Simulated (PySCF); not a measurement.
Gas-phase reaction: WO2Cl2 + Cl2 + N = WOCl4 + NO

Energies from PySCF, thermal terms from the rigid-rotor harmonic-oscillator model, ideal gas at 1 bar. † marks an energy on the PBE0/def2-TZVP geometry and frequencies. CCSD(T) freezes the core. Open shells (unrestricted): N (multiplicity 4), NO (multiplicity 2); the rest are closed-shell singlets. Spin-orbit splitting is ignored; it lowers the true energy and changes the entropy of NO. W: scalar-relativistic def2 core potential, no spin-orbit coupling. CCSD(T) isn't extrapolated to the basis-set limit. Warning, large T1 diagnostic: WO2Cl2, WOCl4 (CCSD(T)/def2-SVP†).

BLYP/def2-TZVP† gives ΔH°(298 K) = -369 kJ.

What do r2SCAN/def2-TZVP†, CCSD(T)/def2-SVP†, PBE/def2-TZVP† give?

r2SCAN/def2-TZVP†: -369 kJ; CCSD(T)/def2-SVP†: -333 kJ; PBE/def2-TZVP†: -398 kJ. For scale, ΔH°(298 K) is -369 kJ at this level, -367 kJ at ωB97M-V/def2-TZVP†, and runs from -721 to -157 kJ over the 17 levels computed.
